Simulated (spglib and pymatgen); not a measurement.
Space group Ibam (No. 72); a = 9.832 Å, b = 12.487 Å, c = 5.742 Å, α = 90.00°, β = 90.00°, γ = 90.00°

```tsv
atom	site	symmetry	x	y	z
Tm	8j	..m	0.2686	0.1392	0.0000
Ge	4b	222	0.0000	0.5000	0.2500
Ge	8g	.2.	0.0000	0.2069	0.2500
Ge	8j	..m	0.3238	0.4123	0.0000
Ru	4a	222	0.0000	0.0000	0.2500
Ru	8j	..m	0.0917	0.3520	0.0000
```

Question: Generate every atomic position in the conventional cell.

Answer: 40 atoms, in fractional coordinates:

```json
[
 {"atom": "Tm", "x": "0.2314", "y": "0.3608", "z": "0.5000"},
 {"atom": "Tm", "x": "0.2314", "y": "0.6392", "z": "0.0000"},
 {"atom": "Tm", "x": "0.2686", "y": "0.1392", "z": "0.0000"},
 {"atom": "Tm", "x": "0.2686", "y": "0.8608", "z": "0.5000"},
 {"atom": "Tm", "x": "0.7314", "y": "0.1392", "z": "0.5000"},
 {"atom": "Tm", "x": "0.7314", "y": "0.8608", "z": "0.0000"},
 {"atom": "Tm", "x": "0.7686", "y": "0.3608", "z": "0.0000"},
 {"atom": "Tm", "x": "0.7686", "y": "0.6392", "z": "0.5000"},
 {"atom": "Ge", "x": "0.0000", "y": "0.5000", "z": "0.2500"},
 {"atom": "Ge", "x": "0.0000", "y": "0.5000", "z": "0.7500"},
 {"atom": "Ge", "x": "0.5000", "y": "0.0000", "z": "0.2500"},
 {"atom": "Ge", "x": "0.5000", "y": "0.0000", "z": "0.7500"},
 {"atom": "Ge", "x": "0.0000", "y": "0.2069", "z": "0.2500"},
 {"atom": "Ge", "x": "0.0000", "y": "0.2069", "z": "0.7500"},
 {"atom": "Ge", "x": "0.0000", "y": "0.7931", "z": "0.2500"},
 {"atom": "Ge", "x": "0.0000", "y": "0.7931", "z": "0.7500"},
 {"atom": "Ge", "x": "0.5000", "y": "0.2931", "z": "0.2500"},
 {"atom": "Ge", "x": "0.5000", "y": "0.2931", "z": "0.7500"},
 {"atom": "Ge", "x": "0.5000", "y": "0.7069", "z": "0.2500"},
 {"atom": "Ge", "x": "0.5000", "y": "0.7069", "z": "0.7500"},
 {"atom": "Ge", "x": "0.1762", "y": "0.0877", "z": "0.5000"},
 {"atom": "Ge", "x": "0.1762", "y": "0.9123", "z": "0.0000"},
 {"atom": "Ge", "x": "0.3238", "y": "0.4123", "z": "0.0000"},
 {"atom": "Ge", "x": "0.3238", "y": "0.5877", "z": "0.5000"},
 {"atom": "Ge", "x": "0.6762", "y": "0.4123", "z": "0.5000"},
 {"atom": "Ge", "x": "0.6762", "y": "0.5877", "z": "0.0000"},
 {"atom": "Ge", "x": "0.8238", "y": "0.0877", "z": "0.0000"},
 {"atom": "Ge", "x": "0.8238", "y": "0.9123", "z": "0.5000"},
 {"atom": "Ru", "x": "0.0000", "y": "0.0000", "z": "0.2500"},
 {"atom": "Ru", "x": "0.0000", "y": "0.0000", "z": "0.7500"},
 {"atom": "Ru", "x": "0.5000", "y": "0.5000", "z": "0.2500"},
 {"atom": "Ru", "x": "0.5000", "y": "0.5000", "z": "0.7500"},
 {"atom": "Ru", "x": "0.0917", "y": "0.3520", "z": "0.0000"},
 {"atom": "Ru", "x": "0.0917", "y": "0.6480", "z": "0.5000"},
 {"atom": "Ru", "x": "0.4083", "y": "0.1480", "z": "0.5000"},
 {"atom": "Ru", "x": "0.4083", "y": "0.8520", "z": "0.0000"},
 {"atom": "Ru", "x": "0.5917", "y": "0.1480", "z": "0.0000"},
 {"atom": "Ru", "x": "0.5917", "y": "0.8520", "z": "0.5000"},
 {"atom": "Ru", "x": "0.9083", "y": "0.3520", "z": "0.5000"},
 {"atom": "Ru", "x": "0.9083", "y": "0.6480", "z": "0.0000"}
]
```

Structure: Materials Project mp-1106240, relaxed with DFT. Analysis: spglib and pymatgen, 0.01 Å.
